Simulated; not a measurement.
## Short convergence ladders for Rb (Im-3m, 1 atom in the cell)

```xyz
1
Lattice="-2.8335 2.8335 2.8335 2.8335 -2.8335 2.8335 2.8335 2.8335 -2.8335" Properties=species:S:1:pos:R:3 pbc="T T T"
Rb     0.0000     0.0000     0.0000
```

Base method: LDA (PW92), default PAW files made with PBE (plane waves).

Base settings: basis.ecutwfc = 420 eV; kpoints.mp_grid.grid = 8 8 8; hamiltonian.xc = lda; hamiltonian.pseudopotentials = {kind: paw} (the program's default PAW files); scf.occupations.method = fermi_dirac; scf.occupations.width = 0.1 eV.

The count of work is k-points × plane waves × bands × iterations; it is no time. 

**The k-point mesh at a smearing width of 0.05 eV**

In this ladder: scf.occupations.width = 0.05 eV.

The second cell is the first with its lattice scaled by 0.98.

```csv
kpoints.mp_grid.grid,free energy less the last step's (meV/atom),energy of the compressed cell less the first (meV/atom),pressure (GPa),count of work / last
3 3 3,-85.98,-15.52,-0.52,0.016
4 4 4,52.61,-9.03,-0.34,0.031
5 5 5,-5.04,-12.53,-0.43,0.039
6 6 6,12.22,-11.29,-0.40,0.062
8 8 8,4.41,-11.68,-0.41,0.11
9 9 9,-2.21,-12.17,-0.42,0.16
11 11 11,-1.17,-12.16,-0.42,0.22
16 16 16,-0.04,-12.01,-0.42,0.57
20 20 20,0.00,-12.03,-0.42,1.0
```

Coarsest kpoints.mp_grid.grid that holds the energy of the compressed cell less the first within 0.2 meV/atom of the last step, with all finer ones: 9 9 9, at 0.16 of the last step's count of work; the step before is off by 0.35 meV/atom.

Coarsest kpoints.mp_grid.grid that holds the free energy within 1 meV/atom of the last step, with all finer ones: 16 16 16; the step before is off by 1.2 meV/atom.

Coarsest kpoints.mp_grid.grid that holds the pressure within 0.05 GPa of the last step, with all finer ones: 5 5 5, at 0.039 of the last step's count of work; the step before is off by 0.08 GPa.

The energy difference between the two cells stays within 1 meV/atom of the last step's from 5 5 5 on, the total only from 16 16 16 on: much of the error is common to both cells and cancels.

**The width of Gaussian smearing**

In this ladder: kpoints.mp_grid.grid = 13 13 13; scf.occupations.method = gaussian.

Narrow widths need finer meshes than wide ones, so the last steps can hold mesh noise.

```csv
scf.occupations.width,free energy less the last step's (meV/atom),energy extrapolated to zero width less the last step's (meV/atom)
1 eV,-218.88,-4.50
0.5 eV,-56.03,-1.17
0.3 eV,-19.97,0.06
0.2 eV,-8.51,0.00
0.1 eV,-1.72,-0.04
0.05 eV,0.00,0.00
```

Widest scf.occupations.width that holds the energy extrapolated to zero width within 2 meV/atom of the last step, with all finer ones: 0.5 eV; the step before is off by 4.5 meV/atom.

Widest scf.occupations.width that holds the free energy within 5 meV/atom of the last step, with all finer ones: 0.1 eV; the step before is off by 8.5 meV/atom.

The extrapolation to zero width removes most of the smearing's effect on the energy.

**The mesh under tetrahedron occupations**

In this ladder: scf.occupations.method = tetrahedron; scf.occupations.width = default.

| kpoints.mp_grid.grid | free energy less the last step's (meV/atom) | count of work / last |
|---|---|---|
| 4 4 4 | -41.01 | 0.036 |
| 5 5 5 | -8.90 | 0.053 |
| 7 7 7 | -1.77 | 0.091 |
| 8 8 8 | 1.02 | 0.13 |
| 10 10 10 | 0.40 | 0.21 |
| 12 12 12 | 0.16 | 0.33 |
| 15 15 15 | 0.00 | 0.55 |
| 19 19 19 | 0.00 | 1.0 |

Coarsest kpoints.mp_grid.grid that holds the free energy within 5 meV/atom of the last step, with all finer ones: 7 7 7, at 0.091 of the last step's count of work; the step before is off by 8.9 meV/atom.

On the base run: the starting cell has typed, rounded lattice constants, without a prior relaxation at this level. Its lattice was rescaled by up to half a per cent. The program's pressure includes its estimate of the finite-basis (Pulay) stress.

Keys are those of the program.
